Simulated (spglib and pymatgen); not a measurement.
## Lu2CdS4: a form to analyse

Space group Fd-3m, origin choice 1 (No. 227); a = 11.044 Å, b = 11.044 Å, c = 11.044 Å, α = 90.00°, β = 90.00°, γ = 90.00°

```json
[
 {"atom": "Lu", "site": "16c", "symmetry": ".-3m", "x": "0.1250", "y": "0.1250", "z": "0.1250"},
 {"atom": "Cd", "site": "8b", "symmetry": "-43m", "x": "0.5000", "y": "0.5000", "z": "0.5000"},
 {"atom": "S", "site": "32e", "symmetry": ".3m", "x": "0.3666", "y": "0.3666", "z": "0.3666"}
]
```

### Question
Which lines does a powder of this crystal give with Mo Kα radiation (λ = 0.71073 Å)?

### Answer
Simulated powder pattern, Mo Kα, λ = 0.71073 Å (kinematic, ideal powder, no thermal factors, no anomalous dispersion; the 30 strongest lines at most, above 1 %, up to 2θ = 45°):

| 2θ (°) | I/Imax (%) | hkl |
|---|---|---|
| 6.39 | 24 | (111) |
| 10.44 | 16 | (220) |
| 12.25 | 100 | (311) |
| 12.80 | 22 | (222) |
| 14.79 | 33 | (400) |
| 16.13 | 4.9 | (331) |
| 18.14 | 7.4 | (422) |
| 19.25 | 48 | (511)+(333) |
| 20.98 | 68 | (440) |
| 21.95 | 8.2 | (531) |
| 23.48 | 3.4 | (620) |
| 24.36 | 17 | (533) |
| 24.65 | 15 | (622) |
| 25.76 | 9.5 | (444) |
| 26.57 | 5.1 | (551)+(711) |
| 27.87 | 4.6 | (642) |
| 28.62 | 29 | (731)+(553) |
| 29.83 | 12 | (800) |
| 32.36 | 17 | (751)+(555) |
| 32.58 | 6.8 | (662) |
| 33.45 | 13 | (840) |
| 34.09 | 3.2 | (911)+(753) |
| 35.75 | 12 | (931) |
| 36.76 | 24 | (844) |
| 38.88 | 13 | (951)+(773) |
| 39.07 | 5.2 | (10 2 2)+(666) |
| 41.82 | 5.0 | (775)+(11 1 1) |
| 42.70 | 7.1 | (880) |
| 44.59 | 6.6 | (973)+(11 3 3) |
| 44.76 | 5.1 | (10 6 2) |

Structure: Materials Project mp-8269, relaxed with DFT. (spglib and pymatgen; tolerance 0.01 Å.)
